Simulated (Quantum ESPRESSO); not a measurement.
Quantum ESPRESSO run on a (111) slab of HfO2 (cut from a parent of space group no. 225; 6 atoms in the cell): self-consistent single point.

Level of theory: PBE, PseudoDojo standard norm-conserving (PBE) pseudopotentials (plane waves; Quantum ESPRESSO).

```
HfO2
1.0
    3.58133     0.00000     0.00000
    1.79066     3.10152     0.00000
    0.00000     0.00000    18.38619
Hf O
2 4
Direct
  0.66667   0.66667   0.42048
  0.00000   0.00000   0.57952
  0.33333   0.33333   0.38072
  0.00000   0.00000   0.46024
  0.66667   0.66667   0.53976
  0.33333   0.33333   0.61928
```

Reference input (self-consistent single point, DFT, PBE, plane waves, PseudoDojo standard norm-conserving (PBE) pseudopotentials): ecutwfc = 85 Ry; occupations = smearing; smearing = fd; degauss = 0.00147 Ry; potentials = {Hf: Hf.upf, O: O.upf}; K_POINTS = automatic 4 4 1 0 0 0; conv_thr = 1e-09 Ry; mixing_beta = 0.4. This run's input differs from it in these lines:

```diff
@@ -31,3 +31,3 @@
 K_POINTS automatic
-4 4 1  0 0 0
+5 5 1  0 0 0
 CELL_PARAMETERS bohr
```

Output (repeated stretches shortened):

```
     Self-consistent Calculation

     iteration #  1     ecut=    85.00 Ry     beta= 0.40

     negative rho (up, down):  2.678E-08 0.000E+00

     total energy              =    -358.04628748 Ry
     estimated scf accuracy    <       2.51859145 Ry

     iteration #  2     ecut=    85.00 Ry     beta= 0.40

     total energy              =    -358.69936158 Ry
     estimated scf accuracy    <       0.14335022 Ry

     iteration #  3     ecut=    85.00 Ry     beta= 0.40

     total energy              =    -358.72159663 Ry
     estimated scf accuracy    <       0.04481460 Ry

   [... 9 blocks of this kind left out ...]

     iteration # 13     ecut=    85.00 Ry     beta= 0.40

     total energy              =    -358.73054994 Ry
     estimated scf accuracy    <          5.4E-09 Ry

     iteration # 14     ecut=    85.00 Ry     beta= 0.40
     End of self-consistent calculation

     the Fermi energy is     1.2178 ev

!    total energy              =    -358.73054994 Ry
     estimated scf accuracy    <          8.1E-10 Ry
     smearing contrib. (-TS)   =       0.00000000 Ry
     internal energy E=F+TS    =    -358.73054994 Ry

     convergence has been achieved in  14 iterations

     Forces acting on atoms (cartesian axes, Ry/au):

     atom    1 type  1   force =     0.00000000    0.00000000    0.04386340
     atom    2 type  1   force =     0.00000000   -0.00000000   -0.04386340
     atom    3 type  2   force =     0.00000000    0.00000000   -0.02722930
     atom    4 type  2   force =    -0.00000000    0.00000000    0.02949354
     atom    5 type  2   force =     0.00000000    0.00000000   -0.02949354
     atom    6 type  2   force =     0.00000000    0.00000000    0.02722930

     Total force =     0.084087     Total SCF correction =     0.000053

          total   stress  (Ry/bohr**3)                   (kbar)     P=      -38.23
  -0.00035369  -0.00000000   0.00000000          -52.03       -0.00        0.00
  -0.00000000  -0.00035369   0.00000000           -0.00      -52.03        0.00
   0.00000000   0.00000000  -0.00007222            0.00        0.00      -10.62

   JOB DONE.
```

The run converged in 14 iterations. Against the reference run the free energy stays essentially unchanged (within 1 meV/atom), the largest force hardly changes (1.130 to 1.128 eV/Å) and the gap on the mesh goes from 4.456 to 4.430 eV.

The starting cell has typed, rounded lattice constants, without a prior relaxation at this level. The slab is cut from that crystal, and its faces are unrelaxed. Its lattice was rescaled by up to half a per cent. Spin-orbit coupling is off. Spin polarisation is off, though cut faces can carry moments; a gap of a slab can lie between surface states. Forces in this geometry exceed 1 eV/Å.

Cost on one core of a shared machine: roughly 70 s.
